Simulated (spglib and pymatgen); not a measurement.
```cif
data_F2Na10Nd8O32Si8
_chemical_formula_sum 'Na10 Nd8 Si8 O32 F2'
_space_group_name_H-M_alt 'I-4'
_space_group_IT_number 82
_space_group_name_Hall 'I -4'
_cell_length_a 11.89925
_cell_length_b 11.89925
_cell_length_c 5.47914
_cell_angle_alpha 90.000
_cell_angle_beta 90.000
_cell_angle_gamma 90.000
loop_
_atom_site_label
_atom_site_type_symbol
_atom_site_symmetry_multiplicity
_atom_site_Wyckoff_symbol
_atom_site_fract_x
_atom_site_fract_y
_atom_site_fract_z
_atom_site_occupancy
Na1 Na 8 g 0.08810 0.39480 0.01700 1
Na2 Na 2 b 0.00000 0.00000 0.50000 1
Nd1 Nd 8 g 0.11720 0.81600 0.02110 1
Si1 Si 8 g 0.39860 0.25230 0.00920 1
O1 O 8 g 0.11610 0.60570 0.03080 1
O2 O 8 g 0.04590 0.18340 0.27730 1
O3 O 8 g 0.46390 0.28390 0.26110 1
O4 O 8 g 0.26950 0.29810 0.05300 1
F1 F 2 a 0.00000 0.00000 0.00000 1
```

Question: Compute the powder pattern for Ag Kα radiation (λ = 0.560885 Å).

Answer: Simulated powder pattern, Ag Kα, λ = 0.560885 Å (kinematic, ideal powder, no thermal factors, no anomalous dispersion; the 30 strongest lines at most, above 1 %, up to 2θ = 30°):

```
2θ (°)  I/Imax (%)          hkl
------  ----------  -----------
3.82            59        (110)
5.40            37        (200)
6.46           100        (101)
8.43            58  (121)+(211)
8.55            54  (130)+(310)
10.01           78        (301)
10.82           20        (400)
11.39           97  (321)+(231)
11.48           18        (330)
11.75           60        (002)
12.10           45  (420)+(240)
12.61           74  (141)+(411)
13.80           30  (150)+(510)
14.55           35  (132)+(312)
14.76           51  (431)+(341)
16.00           26        (402)
16.45           28        (332)
16.90           62  (422)+(242)
17.14           21  (260)+(620)
17.51           55  (161)+(611)
19.19           29  (550)+(170)
20.22           19  (323)+(233)
20.63           37  (721)+(271)
20.84           19  (262)+(622)
22.03           19  (561)+(651)
22.32           16  (433)+(503)
22.56           31  (552)+(172)
24.25           21  (163)+(613)
26.38           19  (851)+(581)
26.62           24  (723)+(424)
```

Coordinates from mp-1192521 of the Materials Project (computed, not measured). (spglib and pymatgen; tolerance 0.01 Å.)
